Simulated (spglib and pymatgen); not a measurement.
Film: CeSiNi, I4₁md (No. 109), a = b = 4.0392 Å, c = 13.8976 Å, α = β = γ = 90.00°.

Substrate: Si, Fd-3m, origin choice 1 (No. 227), a = b = c = 5.4437 Å, α = β = γ = 90.00°; face (111).

Q: Find a small coincidence cell for low-index faces of CeSiNi on Si (111), and its misfit.

A: This is not unique; one that fits is lattice matching after Zur and McGill, cells up to 250 Å², about 3 % in length and 1 % in angle, strain as put on the film; geometry alone, chemistry at the interface ignored.

| film face | film meshes | substrate meshes | area (Å²) | side 1 (Å) | side 2 (Å) | angle (°) | strain 1 (%) | strain 2 (%) |
|---|---|---|---|---|---|---|---|---|
| (001) | 12 | 15 | 192.5 | 11.55 | 17.64 | 70.9 | +1.1 | -2.3 |
| (100) | none | – | – | – | – | – | – | – |
| (110) | none | – | – | – | – | – | – | – |
| (101) | 7 | 16 | 205.3 | 7.70 | 26.67 | 90.0 | +2.5 | -2.1 |

Si: Structure: Materials Project mp-149, relaxed with DFT.

Coordinates from mp-20710 of the Materials Project (computed, not measured). By spglib and pymatgen, symprec 0.01 Å.
